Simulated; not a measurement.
We look at the energy of one form of MoIr over another. The value is E(A) − E(B), in meV per atom.

A: MoIr (P4/mmm), 2 atoms in the cell; this is a structure built by hand that this text hasn't matched to a measured one; spin state with PBE: run without spin, k-point mesh 18×18×12 on the run's own vectors.
```xyz
2
Lattice="2.7637 0.0000 0.0000 0.0000 2.7637 0.0000 0.0000 0.0000 3.9233" Properties=species:S:1:pos:R:3 pbc="T T T"
Ir     0.0000     0.0000     0.0000
Mo     1.3819     1.3819     1.9617
```

B: MoIr (Pmma), 4 atoms in the cell; this is a structure built by hand that this text hasn't matched to a measured one; spin state with PBE: run without spin, k-point mesh 16×12×12 on the run's own vectors.
```
CELL_PARAMETERS angstrom
      0.00000    -2.77402     0.00000
     -4.45496     0.00000     0.00000
      0.00000     0.00000    -4.84548
ATOMIC_POSITIONS crystal
  Ir 0.00000 0.75000 0.17537
  Ir 0.00000 0.25000 0.82463
  Mo 0.50000 0.75000 0.67066
  Mo 0.50000 0.25000 0.32934
```

All numbers come from an electronic-structure code, plane waves with PAW, the program's default PAW set, cutoff 420 eV. The structures are at rest with PBE. Neutral cells; Fermi-Dirac smearing of at most 0.10 eV in the solids, energies taken to zero width. A dispersion term (D3(BJ), or D4 for r2SCAN) was computed beside these levels and is taken off wherever the name lacks it. Static lattices, no vibrational contributions. Spin-orbit coupling is left out.

Problem. What value does PBE give?

Solution. 30 meV/atom for A less B, so MoIr (Pmma) (B) lies lower.
